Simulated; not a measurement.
A set of cells, compared by their density of states at the Fermi level.

Cell A: Y (hcp, P6₃/mmc), 2 atoms in the cell, k-point mesh 24×24×10 on the run's own vectors.
```xyz
2
Lattice="3.6523 0.0000 0.0000 -1.8262 3.1630 0.0000 0.0000 0.0000 5.6999" Properties=species:S:1:pos:R:3 pbc="T T T"
Y      0.0000     2.1087     1.4250
Y      1.8262     1.0543     4.2750
```

Cell B: Y (P6₃/mmc), 4 atoms in the cell, k-point mesh 24×24×6 on the run's own vectors.
```yaml
crystal:
  lattice:
    - [3.60609, 0.00000, 0.00000]
    - [-1.80305, 3.12297, 0.00000]
    - [0.00000, 0.00000, 11.58548]
  atoms:
    - { symbol: Y, position: [0.00000, 0.00000, 0.00000] }
    - { symbol: Y, position: [0.00000, 0.00000, 0.50000] }
    - { symbol: Y, position: [0.33333, 0.66667, 0.25000] }
    - { symbol: Y, position: [0.66667, 0.33333, 0.75000] }
```

Cell C: Y (fcc, Fm-3m), 1 atom in the cell; this is a cell whose start was taken from, or built on, an entry of a structure database, and that this text hasn't matched to a measured one, k-point mesh 20×20×20 on the run's own vectors.
```yaml
crystal:
  lattice:
    - [0.00000, 2.53506, 2.53506]
    - [2.53506, 0.00000, 2.53506]
    - [2.53506, 2.53506, 0.00000]
  atoms:
    - { symbol: Y, position: [0.00000, 0.00000, 0.00000] }
```

Computed with an electronic-structure code (plane waves, PAW), the program's default PAW set, cutoff 500 eV. The structures are at rest with PBE; other levels are single points on them. Neutral cells; Fermi-Dirac smearing of at most 0.10 eV in the solids, energies taken to zero width. The lattices are those relaxed with PBE, so at other levels the solids can be strained. Spin-orbit coupling is left out. A dispersion term ran beside these levels; it doesn't touch the electrons. Both spins, broadened by a Gaussian of 0.2 eV on the run's mesh.

### Question
What does r2SCAN give for the density of states at the Fermi level of each cell (states/eV per atom)?

### Answer
| cell | r2SCAN |
|---|---|
| A | 1.8 |
| B | 1.6 |
| C | 1.6 |

With r2SCAN the value is lowest for B and C and highest for A.

The program is an electronic-structure code.
